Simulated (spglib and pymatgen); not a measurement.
**Bi2Pd3S2 in C2/m**

Space group C2/m (No. 12); a = 11.878 Å, b = 8.411 Å, c = 8.309 Å, α = γ = 90.00°, β = 134.27°

```
atom  site  symmetry       x       y       z
----  ----  --------  ------  ------  ------
Bi      4i         m  0.2532  0.0000  0.2660
Bi      4i         m  0.2188  0.0000  0.7162
Pd      4f        -1  0.2500  0.2500  0.5000
Pd      4i         m  0.0297  0.0000  0.8087
Pd      4h         2  0.5000  0.2228  0.5000
S       8j         1  0.4777  0.2228  0.1978
```

### Question
How many optical modes are there at Γ, of which symmetry, and which show in IR and Raman spectra?

### Answer
Point group 2/m, 14 atoms in the primitive cell, 42 modes. Γ = 10Ag + 8Bg + 10Au + 14Bu. Acoustic: Au + 2Bu. IR active: 9Au + 12Bu. Raman active: 10Ag + 8Bg. Silent: none. (Labels as in phonopy's character tables, standard setting.)

Coordinates from mp-1104120 of the Materials Project (computed, not measured). Worked out with spglib and pymatgen to 0.01 Å.
